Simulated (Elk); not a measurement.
A self-consistent single point of AlN (F-43m, 2 atoms in the cell) with Elk.

Method of the run: PBE, all-electron FP-LAPW, Elk's shipped species files, default APW+lo basis (Elk).

The change in words: lattice scaled by 0.98. Reference geometry:
```
CELL_PARAMETERS angstrom
      0.00000     2.17460     2.17460
      2.17460     0.00000     2.17460
      2.17460     2.17460     0.00000
ATOMIC_POSITIONS crystal
  Al 0.00000 0.00000 0.00000
  N  0.75000 0.75000 0.75000
```

Reference input (self-consistent single point, DFT, PBE, all-electron FP-LAPW, Elk's shipped species files, default APW+lo basis): xctype = 20; rgkmax = 7; stype = 0; swidth = 0.0001 Ha; ngridk = 9 9 9; rmtscf = 0.83. This run's input differs from it in these lines:

```diff
@@ -19,5 +19,5 @@
 avec
-    0.0000000000    4.1094059895    4.1094059895
-    4.1094059895    0.0000000000    4.1094059895
-    4.1094059895    4.1094059895    0.0000000000
+    0.0000000000    4.0272180209    4.0272180209
+    4.0272180209    0.0000000000    4.0272180209
+    4.0272180209    4.0272180209    0.0000000000
```

Output, abridged:

```
│ Self-consistent loop started │
│ Loop number : 1 │
 total energy                :     -301.060505646
│ Loop number : 2 │
 total energy                :     -300.999850934
RMS change in Kohn-Sham potential (target) :    2.136431034     (  0.1000000000E-05)
Absolute change in total energy (target)   :   0.6065471218E-01 (  0.1000000000E-03)
│ Loop number : 3 │
 total energy                :     -300.951955332
RMS change in Kohn-Sham potential (target) :    2.093266292     (  0.1000000000E-05)
Absolute change in total energy (target)   :   0.6305927965E-01 (  0.1000000000E-03)
│ Loop number : 4 │
   [... lines left out ...]
Absolute change in total energy (target)   :   0.2831910085E-03 (  0.1000000000E-03)
│ Loop number : 14 │
 total energy                :     -297.729133841
RMS change in Kohn-Sham potential (target) :   0.1858782278E-05 (  0.1000000000E-05)
Absolute change in total energy (target)   :   0.9355852234E-04 (  0.1000000000E-03)
│ Loop number : 15 │
 total energy                :     -297.729125961
RMS change in Kohn-Sham potential (target) :   0.4964979086E-06 (  0.1000000000E-05)
Absolute change in total energy (target)   :   0.3126983887E-04 (  0.1000000000E-03)
Convergence targets achieved

│ Loop number : 16 │

Energies :
 Fermi                       :     0.245858127868
 total energy                :     -297.729124010

Density of states at Fermi energy :   0.8123911769E-05
 (states/Hartree/unit cell)

Estimated indirect band gap :   0.1293012725
 from k-point      1 to k-point     31
Estimated direct band gap   :   0.1773398276
 at k-point      1

Charges :
 core                        :    6.000000000
 valence                     :    14.00000000
 interstitial                :    3.402139330
 muffin-tins (core leakage)
  species :    1 (Al)
   atom    1                 :    10.81459770     (  0.3543845685E-02)
  species :    2 (N)
   atom    1                 :    5.783262971     (  0.4667748476E-05)
 total in muffin-tins        :    16.59786067
 total calculated charge     :    19.99083320
 total charge                :    20.00000000
 error                       :   0.9166795603E-02

│ Self-consistent loop stopped │
```

The run converged in 16 iterations. The count includes the last loop, which Elk runs after its targets are met. Against the reference run the total energy goes up by 58.1 meV/atom and the gap on the mesh goes from 3.477 to 3.518 eV.

The starting cell comes from a database of computed structures (which also holds hypothetical and non-ambient phases and stackings), without a prior relaxation at this level. Its lattice was rescaled by a random factor within 2.5 % of one. For this run, on top of that: lattice scaled by 0.98. Values depend on the basis (sphere radii, cutoffs, local orbitals), which need not be converged.
